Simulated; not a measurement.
# Which site? N in place of O in random rutile alloy of IrO2 and SiO2 (96 atoms)

Aim: make N in place of O at several sites of random rutile alloy of IrO2 and SiO2 (96 atoms), relax each, and compare their energies.

Method: Kohn-Sham DFT, PBE, PAW (set soft_2), plane waves.

## 1. Set-up

The cell holds 96 atoms: 28 Si, 64 O and 4 Ir. Its edges and angles: a = 8.438 Å, b = 8.438 Å, c = 10.904 Å, α = 90.0°, β = 90.0°, γ = 90.0°. It derives from IrO2 (rutile) and SiO2, repeated 2×2×4. Rutile IrO2, 2 x 2 x 4 conventional cells, 28 of 32 Ir sites given to Si at random (x = 0.875), lattice by Vegard's rule (cell 4.219, 4.219, 2.726, 90, 90, 90); every coordinate displaced by a Gaussian of 0.07 Å.

What the set-up can't give: The main run has no spin polarisation, so moments on Ir can't form in it, and no Hubbard term. No spin–orbit coupling is included, so levels derived from the heavy atoms are approximate.

## 2. Single point at the start

A single point comes first, to see the forces before anything moves.

input.yaml

```yaml
crystal:
  lattice:
    - [8.4378, 0.0, 0.0]
    - [0.0, 8.4378, 0.0]
    - [0.0, 0.0, 10.9044]
  atoms:
    - { symbol: Si, position: [0.01751, 0.01758, 0.00309] }
    - { symbol: Si, position: [0.24925, 0.24686, 0.12541] }
    - { symbol: O, position: [0.14589, 0.14424, 0.98781] }
    - { symbol: O, position: [0.33588, 0.35759, 0.00641] }
    - { symbol: O, position: [0.10548, 0.4075, 0.13273] }
    - { symbol: O, position: [0.40609, 0.09798, 0.13002] }
    - { symbol: Si, position: [0.00011, 0.0047, 0.25343] }
    - { symbol: Si, position: [0.25431, 0.24239, 0.36526] }
    - { symbol: O, position: [0.15068, 0.15137, 0.2568] }
    - { symbol: O, position: [0.33425, 0.33509, 0.24555] }
    - { symbol: O, position: [0.08256, 0.39334, 0.36969] }
    - { symbol: O, position: [0.40774, 0.08769, 0.3817] }
    - { symbol: Si, position: [0.98729, 0.9948, 0.50428] }
    - { symbol: Ir, position: [0.25522, 0.23599, 0.63054] }
    - { symbol: O, position: [0.13994, 0.13926, 0.51202] }
    - { symbol: O, position: [0.3455, 0.36388, 0.51234] }
    - { symbol: O, position: [0.08632, 0.41434, 0.62237] }
    - { symbol: O, position: [0.40039, 0.09555, 0.61821] }
    - { symbol: Si, position: [0.01152, 0.0091, 0.75092] }
    - { symbol: Si, position: [0.25802, 0.22984, 0.873] }
    - { symbol: O, position: [0.15091, 0.15137, 0.74895] }
    - { symbol: O, position: [0.33713, 0.34667, 0.75546] }
    - { symbol: O, position: [0.10361, 0.38758, 0.86579] }
    - { symbol: O, position: [0.40681, 0.08378, 0.88229] }
    - { symbol: Si, position: [0.99534, 0.49048, 0.00101] }
    - { symbol: Si, position: [0.26326, 0.73432, 0.11681] }
    - { symbol: O, position: [0.1583, 0.6617, 0.00378] }
    - { symbol: O, position: [0.35155, 0.84603, 0.00435] }
    - { symbol: O, position: [0.08484, 0.91335, 0.11815] }
    - { symbol: O, position: [0.41067, 0.60283, 0.1212] }
    - { symbol: Si, position: [0.01119, 0.50009, 0.25285] }
    - { symbol: Si, position: [0.24992, 0.74932, 0.38716] }
    - { symbol: O, position: [0.14164, 0.6485, 0.24751] }
    - { symbol: O, position: [0.35204, 0.84696, 0.2522] }
    - { symbol: O, position: [0.09963, 0.89659, 0.36839] }
    - { symbol: O, position: [0.39427, 0.58473, 0.37754] }
    - { symbol: Si, position: [0.98883, 0.49211, 0.49797] }
    - { symbol: Si, position: [0.25593, 0.75293, 0.62327] }
    - { symbol: O, position: [0.15288, 0.63577, 0.50466] }
    - { symbol: O, position: [0.35021, 0.85835, 0.48595] }
    - { symbol: O, position: [0.1073, 0.90712, 0.62844] }
    - { symbol: O, position: [0.41973, 0.59432, 0.62992] }
    - { symbol: Si, position: [0.00897, 0.50822, 0.74873] }
    - { symbol: Si, position: [0.24831, 0.75515, 0.867] }
    - { symbol: O, position: [0.14812, 0.65883, 0.74236] }
    - { symbol: O, position: [0.33508, 0.84734, 0.75486] }
    - { symbol: O, position: [0.09869, 0.89088, 0.85899] }
    - { symbol: O, position: [0.41043, 0.59759, 0.88768] }
    - { symbol: Si, position: [0.49777, 0.9985, 0.99923] }
    - { symbol: Ir, position: [0.75195, 0.25746, 0.13106] }
    - { symbol: O, position: [0.65415, 0.14237, 0.00176] }
    - { symbol: O, position: [0.84435, 0.35047, 0.98972] }
    - { symbol: O, position: [0.58865, 0.40512, 0.12056] }
    - { symbol: O, position: [0.90421, 0.09187, 0.1255] }
    - { symbol: Si, position: [0.50673, 0.99513, 0.24539] }
    - { symbol: Si, position: [0.75213, 0.25837, 0.37341] }
    - { symbol: O, position: [0.66696, 0.14267, 0.2472] }
    - { symbol: O, position: [0.84892, 0.33127, 0.24766] }
    - { symbol: O, position: [0.58879, 0.39918, 0.37747] }
    - { symbol: O, position: [0.9004, 0.09078, 0.38394] }
    - { symbol: Si, position: [0.49738, 0.0205, 0.49411] }
    - { symbol: Ir, position: [0.7506, 0.25332, 0.63537] }
    - { symbol: O, position: [0.64185, 0.14972, 0.49508] }
    - { symbol: O, position: [0.85278, 0.36028, 0.49858] }
    - { symbol: O, position: [0.6123, 0.41202, 0.63087] }
    - { symbol: O, position: [0.88897, 0.09393, 0.6216] }
    - { symbol: Si, position: [0.50805, 0.98641, 0.75134] }
    - { symbol: Si, position: [0.73978, 0.25419, 0.86782] }
    - { symbol: O, position: [0.65678, 0.14574, 0.74365] }
    - { symbol: O, position: [0.84889, 0.34764, 0.74858] }
    - { symbol: O, position: [0.61017, 0.4031, 0.87726] }
    - { symbol: O, position: [0.90701, 0.08837, 0.86799] }
    - { symbol: Si, position: [0.49409, 0.5063, 0.00624] }
    - { symbol: Si, position: [0.75795, 0.7583, 0.12772] }
    - { symbol: O, position: [0.6626, 0.66261, 0.99994] }
    - { symbol: O, position: [0.85511, 0.85162, 0.99645] }
    - { symbol: O, position: [0.59002, 0.9059, 0.1235] }
    - { symbol: O, position: [0.9007, 0.59059, 0.12693] }
    [... 12 atom lines left out ...]
    - { symbol: Si, position: [0.48851, 0.50273, 0.74679] }
    - { symbol: Si, position: [0.74802, 0.75309, 0.87729] }
    - { symbol: O, position: [0.64929, 0.64479, 0.76084] }
    - { symbol: O, position: [0.84325, 0.84626, 0.74692] }
    - { symbol: O, position: [0.61096, 0.91321, 0.88644] }
    - { symbol: O, position: [0.91524, 0.59939, 0.8821] }
kpoints:
  mp_grid: { grid: [2, 2, 1] }
hamiltonian:
  xc: pbe
scf:
  occupations: { method: fermi_dirac, width: 0.05 }
output:
  forces: true
```

The run is started by

```bash
dft run input.yaml --threads 4 --pin off --max-ram 15872MiB --backend cpu --events-out ev --progress --plain --runs-dir out
```

Numbers of over 12 decimals in the logs are rounded to 6 here.

Log:

```text
[...]
Pseudopotentials: kind: paw
Pseudopotential: Si, paw, valence charge 4, recommended cutoff 420 eV (normal), Si.paw
Pseudopotential: O, paw, valence charge 6, recommended cutoff 420 eV (normal), O.paw
Pseudopotential: Ir, paw, valence charge 17, recommended cutoff 420 eV (normal), Ir.paw
[...]
Crystal: 96 atoms, lattice volume = 776.355 Å³
Basis set: ecut = 420 eV, 15121 PW (Γ), exchange–correlation on 120×120×150 points (8 copies of the dense FFT grid, shifted against one another)
Bands: 378, of which v1, the nominal top of the filled ones, is band 282 counted from 1 (281 counted from 0)
Symmetry: 1 space group operations
Space group: P1 (ITA 1), of the structure as read, at distance tolerance 9.2e-5 Å
k-points: 4
[...]
Initial density: superposition of atomic densities (neutral atoms: chi_scale 0, normalization atom), corrected by the library's trained network
Initial wavefunctions: pseudopotential atomic-orbital guess
[...]
SCF iter   1: F=—  HF=-101892.424187 eV  |F-HF|=—  |Δ(HF+E_count)|=         —  Δρ=1.48e-2  dr2=2.21e0  ethr=1.77e-3  ⟨swp⟩=7.0  Hψ=7423  notcnv=0  defer=190
preconditioner: auto → Kerker (q_TF=auto, 2.587 Å⁻¹)  [metal: Δε(μ)=0.107 eV  Ē_g=17.408 eV  σ=0.050 eV  W_gap=0.49  n_scr=228 (ndim 8)  ℏωp=30.7 eV  f_vac=0.000  D(μ)=12.43/eV (n_scr^D=64)]
[...]
SCF iter  15: F=—  HF=-101892.133358 eV  |F-HF|=—  |Δ(HF+E_count)|=   3.58e-8  Δρ=4.41e-6  dr2=2.49e-7  ethr=9.74e-11  ⟨swp⟩=1.0  Hψ=1165  notcnv=0  defer=345
SCF iter  16: F=-101892.133358 eV  HF=-101892.133358 eV  |F-HF|=7.60e-8  |Δ(HF+E_count)|=   1.99e-8  Δρ=2.34e-6  dr2=8.70e-8  ethr=1.77e-11  ⟨swp⟩=2.2  Hψ=3843  notcnv=0
SCF 1 converged in 16 iterations: F = -101892.133358 eV  dr2 = 8.70e-8
[...]
SCF converged after 16 iterations
Free energy (F): -101892.133358 eV
Harris-Foulkes:  -101892.133358 eV  (|F-HF|=7.60e-8)
Internal energy: -101891.951941 eV  (E = F + TS)
E sigma→0 (E₀):  -101892.042650 eV
Entropy (-TS):   -0.181417 eV (-1.890 meV/atom)
Fermi energy:    12.826448 eV
--- Per-component energies (eV) ---
[...]
Σ components = -101892.133358   (vs F -101892.133358, Δ=0.00e0)
--- Forces (eV/Å), atoms counted from 1 ---
  atom   1  Si    -7.04494006    -6.27070379    -2.12554174
  atom   2  Si    -0.17791146     0.12611253    -0.77827897
  atom   3  O      5.29799361     4.63545760     1.63552713
  atom   4  O      0.32666625    -2.56875686    -0.90212983
[...]
atom  96  O     -0.01301678    -0.22561297    -2.06609011
  max |Σ_I F_I| component: 2.89e-5 eV/Å
```

Run time: 53 s. Hardware: 4 threads of Arm Neoverse V1, shared host; peak memory 5.2 GiB.

The column dr2 measures how far the density is from self-consistency, as an energy; F and HF (Harris–Foulkes) agree once it is small.

The r.m.s. force at the start is 3.5 eV/Å.

## 3. Relaxation

The atoms are relaxed in the fixed cell, aiming at the force tolerance of the input.

input.yaml

```yaml
crystal:
  lattice:
    - [8.4378, 0.0, 0.0]
    - [0.0, 8.4378, 0.0]
    - [0.0, 0.0, 10.9044]
  atoms:
    [... the 96 atom lines of step 2 ...]
kpoints:
  mp_grid: { grid: [2, 2, 1] }
hamiltonian:
  xc: pbe
scf:
  occupations: { method: fermi_dirac, width: 0.05 }
output:
  forces: true
relax:
  f_tol: 0.05
  max_steps: 120
```

Log:

```text
[...]
Crystal: 96 atoms, lattice volume = 776.355 Å³
Basis set: ecut = 420 eV, 15121 PW (Γ), exchange–correlation on 120×120×150 points (8 copies of the dense FFT grid, shifted against one another)
Bands: 378, of which v1, the nominal top of the filled ones, is band 282 counted from 1 (281 counted from 0)
Symmetry: 1 space group operations
[...]
k-points: 4
[...]
SCF iter   1: F=—  HF=-101892.424187 eV  |F-HF|=—  |Δ(HF+E_count)|=         —  Δρ=1.48e-2  dr2=2.21e0  ethr=1.77e-3  ⟨swp⟩=7.0  Hψ=7423  notcnv=0  defer=190
[...]
SCF iter  10: F=—  HF=-101892.133376 eV  |F-HF|=—  |Δ(HF+E_count)|=   4.24e-5  Δρ=7.40e-5  dr2=7.37e-5  ethr=6.92e-8  ⟨swp⟩=1.0  Hψ=1340  notcnv=0  defer=345
SCF iter  11: F=-101892.133346 eV  HF=-101892.133364 eV  |F-HF|=1.79e-5  |Δ(HF+E_count)|=   1.20e-5  Δρ=3.12e-5  dr2=2.15e-5  ethr=1.11e-8  ⟨swp⟩=3.0  Hψ=3472  notcnv=0
SCF 1 converged in 11 iterations: F = -101892.133346 eV  dr2 = 2.15e-5
[...]
relax step   1: F+E_penalty+E_count = -101892.13334582 eV  Δ(F+E_penalty+E_count) = +0.000e0 eV  max|allowed force component| = 1.895e1 eV/Å  Δτ_max = 0.0000 Å  (11 SCF iters, dr2 threshold 6.25e-5 eV, accepted)
[...]
relax step   2: F+E_penalty+E_count = -101913.51401242 eV  Δ(F+E_penalty+E_count) = -2.138e1 eV  max|allowed force component| = 6.090e0 eV/Å  Δτ_max = 0.1783 Å  (11 SCF iters, dr2 threshold 1.00e-4 eV, accepted)
[...]
relax step   3: F+E_penalty+E_count = -101921.26396998 eV  Δ(F+E_penalty+E_count) = -7.750e0 eV  max|allowed force component| = 1.621e0 eV/Å  Δτ_max = 0.2000 Å  (12 SCF iters, dr2 threshold 1.00e-4 eV, accepted)
relax step   4: F+E_penalty+E_count = -101921.69522677 eV  Δ(F+E_penalty+E_count) = -4.313e-1 eV  max|allowed force component| = 1.888e-1 eV/Å  Δτ_max = 0.0652 Å  (10 SCF iters, dr2 threshold 1.00e-4 eV, accepted)
relax step   5: F+E_penalty+E_count = -101921.70382956 eV  Δ(F+E_penalty+E_count) = -8.603e-3 eV  max|allowed force component| = 6.967e-2 eV/Å  Δτ_max = 0.0113 Å  (14 SCF iters, accepted)
[...]
relax step   6: F+E_penalty+E_count = -101921.70442958 eV  Δ(F+E_penalty+E_count) = -6.000e-4 eV  max|allowed force component| = 1.432e-2 eV/Å  Δτ_max = 0.0052 Å  (10 SCF iters, accepted)
SCF converged after 10 iterations
Free energy (F): -101921.704430 eV
[...]
Internal energy: -101921.507043 eV  (E = F + TS)
E sigma→0 (E₀):  -101921.605736 eV
Entropy (-TS):   -0.197387 eV (-2.056 meV/atom)
Fermi energy:    12.069144 eV
[...]
Σ components = -101921.704430   (vs F -101921.704430, Δ=0.00e0)
--- Forces (eV/Å), atoms counted from 1 ---
  atom   1  Si    -0.00095438    -0.00107414     0.00255784
  atom   2  Si    -0.00155505     0.00006026    -0.00566665
  atom   3  O     -0.00108836     0.00332073     0.00178437
  atom   4  O      0.00090850    -0.00134996     0.00042139
[...]
atom  96  O     -0.00017443    -0.00075363    -0.00001663
  max |Σ_I F_I| component: 3.41e-5 eV/Å
--- Relaxed structure (6 steps of the walk, 6 accepted, 0 SCFs on fresh bases) ---
  F+E_penalty+E_count = -101921.70442958 eV   max|allowed force component| = 1.432e-2 eV/Å
  atoms:
    - { symbol: Si, position: [0.00297849, -0.00527874, -0.00112396] }
    - { symbol: Si, position: [0.246562, 0.245191, 0.123565] }
    - { symbol: O, position: [0.152353, 0.150532, 1.001571] }
    - { symbol: O, position: [0.347417, 0.344216, 0.00237346] }
[...]
- { symbol: O, position: [0.906478, 0.603143, 0.875711] }
```

Run time: 3.6 min. Hardware: 4 threads; peak memory 5.3 GiB.

The relaxation converged after 6 steps, 29.6 eV below its start, with a largest force component of 0.014 eV/Å.

[end of part 1 of 3]

[Logs are printed without paths, hosts, clocks, repeated set-up lines and the standing remarks that a program may print on its own settings, such as how far it seeks lower states.]

[Hosts, paths, dates, database ids (printed as entryN), source tags and the programs' standing remarks are cut or masked in the printed files.]
